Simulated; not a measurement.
Potential energy curve for NH, triplet.

NEVPT2 = SC NEVPT2 on CASSCF(6,5)/def2-TZVP, frozen core run with an electronic-structure code; ROCCSD(T) = unnamed code with CCSD(T) on ROHF/def2-TZVP, frozen core; UHF/def2-TZVP.

Total energies in hartree (comparable only within one method and basis):

| R / Å | NEVPT2 | ROCCSD(T) | UHF |
|---|---|---|---|
| 0.84 | -55.06978 | -55.09486 | -54.94416 |
| 0.90 | -55.09542 | -55.12007 | -54.96789 |
| 0.94 | -55.10561 | -55.13000 | -54.97677 |
| 0.99 | -55.11265 | -55.13676 | -54.98214 |
| 1.01 | -55.11406 | -55.13807 | -54.98287 |
| 1.04 | -55.11496 | -55.13883 | -54.98274 |
| 1.09 | -55.11385 | -55.13749 | -54.97986 |
| 1.15 | -55.10934 | -55.13273 | -54.97320 |
| 1.20 | -55.10377 | -55.12697 | -54.96584 |
| 1.28 | -55.09281 | -55.11573 | -54.95223 |
| 1.42 | -55.07135 | -55.09377 | -54.92931 |
| 1.55 | -55.05222 | -55.07409 | -54.91553 |
| 1.73 | -55.03037 | -55.05137 | -54.90649 |
| 1.87 | -55.01799 | -55.03831 | -54.90367 |
| 2.07 | -55.00669 | — | -54.90230 |
| 2.26 | -55.00095 | — | -54.90208 |
| 2.55 | -54.99710 | — | -54.90223 |
| 2.85 | -54.99570 | — | -54.90241 |
| 3.13 | -54.99520 | — | -54.90249 |
| 3.65 | -54.99493 | — | -54.90255 |
| 4.11 | -54.99488 | — | -54.90256 |

Dashes: no converged value, or the column stops at the first point that the program doubted or that broke a chosen test of continuity, which isn't proof of a fault.

The T1 diagnostic of CCSD on the restricted reference of ROCCSD(T) exceeds 0.045 at 1.73 to 2.26 Å. The unrestricted determinant behind UHF is spin-contaminated at 1.42 to 4.11 Å (<S²> up to 3.0, against 2.00 for a pure triplet).
